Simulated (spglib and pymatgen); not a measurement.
Space group C2/c (No. 15); a = 16.106 Å, b = 5.786 Å, c = 10.660 Å, α = γ = 90.00°, β = 115.68°

| atom | site | symmetry | x | y | z |
|---|---|---|---|---|---|
| Mn | 8f | 1 | 0.1819 | 0.1892 | 0.5467 |
| Nb | 4e | 2 | 0.0000 | 0.6969 | 0.2500 |
| P | 8f | 1 | 0.2263 | 0.1788 | 0.0739 |
| P | 8f | 1 | 0.0640 | 0.3511 | 0.1665 |
| P | 8f | 1 | 0.3423 | 0.3273 | 0.2562 |
| P | 8f | 1 | 0.0329 | 0.0520 | 0.4295 |
| P | 8f | 1 | 0.1188 | 0.4503 | 0.0086 |
| P | 8f | 1 | 0.1787 | 0.1739 | 0.3377 |

**Question.** Which lines does a powder of this crystal give with neutron radiation (λ = 1.5401 Å)?

**Answer.** Simulated powder pattern, neutron, λ = 1.5401 Å (kinematic, ideal powder, no thermal factors, coherent scattering alone; the 30 strongest lines at most, above 1 %, up to 2θ = 90°):

| 2θ (°) | I/Imax (%) | hkl |
|---|---|---|
| 12.18 | 20 | (200) |
| 17.55 | 33 | (-1 1 1) |
| 20.16 | 37 | (111) |
| 33.45 | 30 | (-6 0 2) |
| 34.53 | 24 | (510) |
| 34.69 | 37 | (-4 0 4) |
| 34.80 | 70 | (113) |
| 35.04 | 100 | (-5 1 3) |
| 35.09 | 77 | (312) |
| 36.21 | 54 | (022) |
| 38.29 | 44 | (-4 2 1) |
| 39.12 | 21 | (-4 2 2) |
| 40.15 | 29 | (-2 2 3) |
| 42.04 | 22 | (023) |
| 42.22 | 31 | (-7 1 2) |
| 42.95 | 18 | (313) |
| 50.92 | 43 | (330) |
| 51.37 | 46 | (711)+(-4 0 6) |
| 53.97 | 22 | (-2 2 5) |
| 55.36 | 23 | (-9 1 4) |
| 57.67 | 20 | (332) |
| 58.95 | 19 | (622) |
| 61.94 | 21 | (802) |
| 63.96 | 23 | (-3 1 7) |
| 67.61 | 28 | (-1 1 7) |
| 70.17 | 77 | (-2 4 3) |
| 71.64 | 49 | (-12 0 2) |
| 72.15 | 49 | (-9 3 2) |
| 78.57 | 21 | (804) |
| 79.20 | 25 | (534) |

The structure is the DFT-relaxed one (GGA, GGA+U or r2SCAN) of Materials Project entry mp-17867. Analysis: spglib and pymatgen, 0.01 Å.
